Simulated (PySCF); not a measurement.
Gas-phase reaction: 2 N2 + SiH4 + 2 H2 → Si(NH2)4

Energies from PySCF, thermal terms from the rigid-rotor harmonic-oscillator model, ideal gas at 1 bar. † marks an energy on the PBE0/def2-TZVP geometry and frequencies; other levels use their own. All species are closed-shell singlets. Si(NH2)4: computed as isolated molecules; such fragments, hydroxides, amides, oligomers or adducts are transient or little studied in the gas.

LDA/def2-TZVP† gives ΔH°(298 K) = -614 kJ.

Q: What do PBE/def2-TZVP†, PBE0/def2-TZVP, ωB97X-V/def2-TZVP† give?

A: PBE/def2-TZVP†: -396 kJ; PBE0/def2-TZVP: -443 kJ; ωB97X-V/def2-TZVP†: -401 kJ. For scale, ΔH°(298 K) is -614 kJ at this level, -409 kJ at ωB97M-V/def2-TZVP†, and runs from -655 to -226 kJ over the 18 levels computed.
